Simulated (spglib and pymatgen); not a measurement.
```yaml
crystal:
  lattice:
    - [4.58854, -2.64271, 0.00000]
    - [4.58854, 2.64271, 0.00000]
    - [-0.62332, 0.00000, 6.25418]
  atoms:
    - { symbol: Na, position: [0.00000, 0.00000, 0.00000] }
    - { symbol: Na, position: [0.00000, 0.00000, 0.50000] }
    - { symbol: Na, position: [0.32621, 0.32621, 0.22867] }
    - { symbol: Na, position: [0.67379, 0.67379, 0.77133] }
    - { symbol: C, position: [0.33034, 0.33034, 0.75481] }
    - { symbol: C, position: [0.66966, 0.66966, 0.24519] }
    - { symbol: O, position: [0.61226, 0.18550, 0.73963] }
    - { symbol: O, position: [0.38774, 0.81450, 0.26037] }
    - { symbol: O, position: [0.81450, 0.38774, 0.26037] }
    - { symbol: O, position: [0.18550, 0.61226, 0.73963] }
    - { symbol: O, position: [0.19248, 0.19248, 0.78833] }
    - { symbol: O, position: [0.80752, 0.80752, 0.21167] }
```

### Question
Give the reciprocal lattice vectors (with 2π) and the volume of the Brillouin zone.

### Answer
rows in 1/Å:
```
 0.6847  -1.1888   0.0682
 0.6847   1.1888   0.0682
 0.0000   0.0000   1.0046
```

Zone volume 1.635 Å⁻³.

### Question
How many irreducible k-points remain of a Γ-centred 7×7×6 mesh, with time reversal?

### Answer
88 of 294.

Coordinates from mp-1101899 of the Materials Project (computed, not measured). (spglib and pymatgen; tolerance 0.01 Å.)
